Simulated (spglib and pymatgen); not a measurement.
**Cs2KSbCl6 structure problem**

This cell was written in a non-standard basis with a shifted origin.

```
CELL_PARAMETERS angstrom
      0.23499    -6.71382    -4.44192
     -3.00691     0.00737    -7.47126
      5.18697    -7.18018   -10.77609
ATOMIC_POSITIONS crystal
  Cl 0.09934 0.96903 0.91796
  Cl 0.09934 0.43731 0.91796
  Cl 0.56762 0.43731 0.44968
  Cl 0.03590 0.96903 0.44968
  Cl 0.03590 0.43731 0.44968
  Cl 0.56762 0.96903 0.91796
  Cs 0.56762 0.95317 0.43382
  Cs 0.56762 0.45317 0.93382
  K  0.56762 0.70317 0.18382
  Sb 0.56762 0.20317 0.68382
```

Problem. Determine the space group and list the independent atoms.

Solution. Cubic, point group m-3m, Pearson symbol cF40; the primitive cell holds 10 atoms. Sites, in one of the equivalent choices of origin:

Space group Fm-3m (No. 225); a = b = c = 11.390 Å, α = β = γ = 90.00°

```
atom  site  symmetry       x       y       z
----  ----  --------  ------  ------  ------
K       4b      m-3m  0.5000  0.5000  0.5000
Cs      8c      -43m  0.2500  0.2500  0.2500
Sb      4a      m-3m  0.0000  0.0000  0.0000
Cl     24e      4m.m  0.0000  0.0000  0.2341
```

The structure is the DFT-relaxed one (GGA, GGA+U or r2SCAN) of Materials Project entry mp-1111873. Worked out with spglib and pymatgen to 0.01 Å.
